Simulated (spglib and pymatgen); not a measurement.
## Sm5Bi3 in Pnma

Space group Pnma (No. 62); a = 12.383 Å, b = 9.749 Å, c = 8.436 Å, α = β = γ = 90.00°

```csv
atom,site,symmetry,x,y,z
Sm,8d,1,0.4351,0.0580,0.3071
Sm,4c,.m.,0.0045,0.7500,0.4773
Sm,4c,.m.,0.2289,0.7500,0.1637
Sm,4c,.m.,0.2101,0.2500,0.1571
Bi,8d,1,0.1748,0.0062,0.4328
Bi,4c,.m.,0.0245,0.2500,0.9055
```

**Question.** List all atoms of the conventional cell.

**Answer.** 32 atoms, in fractional coordinates:

```tsv
atom	x	y	z
Sm	0.0649	0.5580	0.8071
Sm	0.0649	0.9420	0.8071
Sm	0.4351	0.0580	0.3071
Sm	0.4351	0.4420	0.3071
Sm	0.5649	0.5580	0.6929
Sm	0.5649	0.9420	0.6929
Sm	0.9351	0.0580	0.1929
Sm	0.9351	0.4420	0.1929
Sm	0.0045	0.7500	0.4773
Sm	0.4955	0.2500	0.9773
Sm	0.5045	0.7500	0.0227
Sm	0.9955	0.2500	0.5227
Sm	0.2289	0.7500	0.1637
Sm	0.2711	0.2500	0.6637
Sm	0.7289	0.7500	0.3363
Sm	0.7711	0.2500	0.8363
Sm	0.2101	0.2500	0.1571
Sm	0.2899	0.7500	0.6571
Sm	0.7101	0.2500	0.3429
Sm	0.7899	0.7500	0.8429
Bi	0.1748	0.0062	0.4328
Bi	0.1748	0.4938	0.4328
Bi	0.3252	0.5062	0.9328
Bi	0.3252	0.9938	0.9328
Bi	0.6748	0.0062	0.0672
Bi	0.6748	0.4938	0.0672
Bi	0.8252	0.5062	0.5672
Bi	0.8252	0.9938	0.5672
Bi	0.0245	0.2500	0.9055
Bi	0.4755	0.7500	0.4055
Bi	0.5245	0.2500	0.5945
Bi	0.9755	0.7500	0.0945
```

Coordinates from mp-1202229 of the Materials Project (computed, not measured). Worked out with spglib and pymatgen to 0.01 Å.
